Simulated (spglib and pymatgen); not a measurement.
**Ce₃AlC structure problem**

Data:

```cif
data_CAlCe3
_chemical_formula_sum 'Ce3 Al1 C1'
_space_group_name_H-M_alt 'P 1'
_space_group_IT_number 1
_cell_length_a 4.98731
_cell_length_b 4.98731
_cell_length_c 4.98731
_cell_angle_alpha 90.000
_cell_angle_beta 90.000
_cell_angle_gamma 90.000
loop_
_space_group_symop_operation_xyz
  'x, y, z'
loop_
_atom_site_label
_atom_site_type_symbol
_atom_site_fract_x
_atom_site_fract_y
_atom_site_fract_z
_atom_site_occupancy
Ce1 Ce 0.00000 0.50000 0.50000 1
Ce2 Ce 0.50000 0.00000 0.50000 1
Ce3 Ce 0.50000 0.50000 0.00000 1
Al1 Al 0.00000 0.00000 0.00000 1
C1 C 0.50000 0.50000 0.50000 1
```

Problem. What is the symmetry of this crystal? Give space group, standard cell and sites.

Solution. Cubic, point group m-3m, Pearson symbol cP5, anti-perovskite structure; the primitive cell holds 5 atoms. Sites, in one of the equivalent choices of origin:

Space group Pm-3m (No. 221); a = 4.987 Å, b = 4.987 Å, c = 4.987 Å, α = 90.00°, β = 90.00°, γ = 90.00°

```
atom  site  symmetry       x       y       z
----  ----  --------  ------  ------  ------
Ce      3c    4/mm.m  0.0000  0.5000  0.5000
Al      1a      m-3m  0.0000  0.0000  0.0000
C       1b      m-3m  0.5000  0.5000  0.5000
```

Coordinates from mp-10036 of the Materials Project (computed, not measured). Worked out with spglib and pymatgen to 0.01 Å.
